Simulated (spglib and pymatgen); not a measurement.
An unreduced description of a crystal follows.

```cif
data_Mn4O12Ti4
_chemical_formula_sum 'Mn4 O12 Ti4'
_space_group_name_H-M_alt 'P 1'
_space_group_IT_number 1
_cell_length_a 5.20590
_cell_length_b 9.29070
_cell_length_c 7.49963
_cell_angle_alpha 65.275
_cell_angle_beta 46.040
_cell_angle_gamma 90.000
loop_
_space_group_symop_operation_xyz
  'x, y, z'
loop_
_atom_site_label
_atom_site_type_symbol
_atom_site_fract_x
_atom_site_fract_y
_atom_site_fract_z
_atom_site_occupancy
Mn1 Mn 0.82805 0.41286 0.47890 1
Mn2 Mn 0.43285 0.91286 0.37410 1
Mn3 Mn 0.80345 0.41286 0.97890 1
Mn4 Mn 0.40825 0.91286 0.87410 1
O1 O 0.93625 0.91286 0.47010 1
O2 O 0.68085 0.22146 0.92330 1
O3 O 0.52345 0.41286 0.38290 1
O4 O 0.79165 0.72146 0.31250 1
O5 O 0.71285 0.91286 0.97010 1
O6 O 0.30005 0.41286 0.88290 1
O7 O 0.17445 0.10426 0.92970 1
O8 O 0.17265 0.72146 0.81250 1
O9 O 0.06185 0.22146 0.42330 1
O10 O 0.55545 0.10426 0.42970 1
O11 O 0.06365 0.60426 0.54050 1
O12 O 0.44465 0.60426 0.04050 1
Ti1 Ti 0.11815 0.16286 0.67650 1
Ti2 Ti 0.11815 0.16286 0.17650 1
Ti3 Ti 0.61815 0.66286 0.67650 1
Ti4 Ti 0.61815 0.66286 0.17650 1
```

Q: Reduce this cell to its standard setting and name the space group.

A: Orthorhombic, point group mmm, Pearson symbol oP20; the primitive cell holds 20 atoms. Sites, in one of the equivalent choices of origin:

Space group Pnma (No. 62); a = 5.3984 Å, b = 7.5614 Å, c = 5.2059 Å, α = β = γ = 90.00°

```
atom  site  symmetry       x       y       z
----  ----  --------  ------  ------  ------
Ti      4a        -1  0.0000  0.0000  0.0000
Mn      4c       .m.  0.4476  0.2500  0.0123
O       4c       .m.  0.0436  0.2500  0.8883
O       8d         1  0.1946  0.0586  0.3095
```

The structure is the DFT-relaxed one (GGA, GGA+U or r2SCAN) of Materials Project entry mp-556925. (spglib and pymatgen; tolerance 0.01 Å.)
